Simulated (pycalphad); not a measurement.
All values are pycalphad results on the COST 507 light-alloy database (1999) (1 atm), not direct measurements. These are 1990s assessments: newer ones move some temperatures and phases. Amounts are mole fractions of atoms.

**Question.** Give the equilibrium state of Cu-45.5Zn (at.%) at 877 °C.

**Answer.** 
```
T = 1150.00 K, P = 101325 Pa, N = 1 mol of atoms
G = -75587 J/mol, H = 20855 J/mol, S = 83.86 J/(mol K)  (SER reference)
chemical potentials (J/mol): Cu -66633, Zn -86312
phase             fraction      x(Cu)      x(Zn)
LIQUID              0.6148     0.5357     0.4643
BCC_A2              0.3852     0.5598     0.4402
```

BCC_A2 is bcc.
